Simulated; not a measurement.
Potential energy curve for NaH, singlet.

Level of theory: the program with unrestricted BLYP/cc-pVDZ.

The batch members p0 to p11 hold the bond at 1.42, 1.51, 1.64, 1.68, 1.77, 1.83, 1.89, 1.94, 2.00, 2.08, 2.20, 2.39 Å.

Input:

Input for the program:
```yaml
# input.yaml
basis:
  gaussian: { orbitals: cc-pvdz }
hamiltonian:
  xc: blyp
batch:
  members: [p0.yaml, p1.yaml, p2.yaml, p3.yaml, p4.yaml, p5.yaml, p6.yaml, p7.yaml, p8.yaml, p9.yaml, p10.yaml, p11.yaml]

# p6.yaml, one of the 12 members of this batch
crystal:
  periodic: [false, false, false]
  atoms:
    - { symbol: Na, position_ang: [0.0, 0.0, 0.0] }
    - { symbol: H, position_ang: [0.0, 0.0, 1.89] }
total_charge: 0
magnetization:
  spin_polarized: true
```

Lines of the output on each member:

```
Member 2: Total energy: -4431.04321999 eV, -162.8378348656 hartree
Member 3: Total energy: -4431.10539177 eV, -162.8401196365 hartree
Member 1: Total energy: -4430.71770541 eV, -162.8258724255 hartree
Member 0: Total energy: -4430.34456094 eV, -162.8121596190 hartree
Member 4: Total energy: -4431.19618419 eV, -162.8434561962 hartree
Member 5: Total energy: -4431.22582751 eV, -162.8445455682 hartree
Member 7: Total energy: -4431.23131165 eV, -162.8447471065 hartree
Member 8: Total energy: -4431.21344353 eV, -162.8440904654 hartree
Member 9: Total energy: -4431.17224366 eV, -162.8425763979 hartree
Member 6: Total energy: -4431.23570079 eV, -162.8449084046 hartree
Member 10: Total energy: -4431.08276886 eV, -162.8392882597 hartree
Member 11: Total energy: -4430.89923425 eV, -162.8325434872 hartree
```

The unrestricted determinant behind UKS-BLYP is spin-contaminated at 3.09 to 7.67 Å (<S²> up to 0.9, against 0.00 for a pure singlet).
